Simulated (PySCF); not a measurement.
Gas-phase reaction: HCl → Cl + H

Energies from PySCF, thermal terms from the rigid-rotor harmonic-oscillator model, ideal gas at 1 bar. Table values come from the NASA 1993 polynomials. † marks an energy on the PBE0/def2-TZVP geometry and frequencies; other levels use their own. MP2 and CCSD(T) freeze the core. 6-31G* has spherical d functions here. Open shells (unrestricted): Cl (multiplicity 2), H (multiplicity 2); the rest are closed-shell singlets. Spin-orbit splitting is ignored; it lowers the true energy and changes the entropy of Cl. B3LYP is the form with VWN-RPA correlation. MP2 isn't extrapolated to the basis-set limit. CCSD(T) isn't extrapolated to the basis-set limit.

Levels: a) BLYP/def2-TZVP†; b) CCSD(T)/def2-SVP†; c) MP2/def2-TZVPP†; d) B3LYP/6-31G*; e) LDA/def2-TZVP†.

Task: Order the levels by the distance of their ΔH°(298 K) from the table for this reaction, closest first.

Result: c (-6 kJ), a (-13 kJ), d (-27 kJ), b (-34 kJ), e (+54 kJ)

The table gives 432 kJ. The order holds for this reaction alone, and for the 1993 entries, some of which have been revised since.
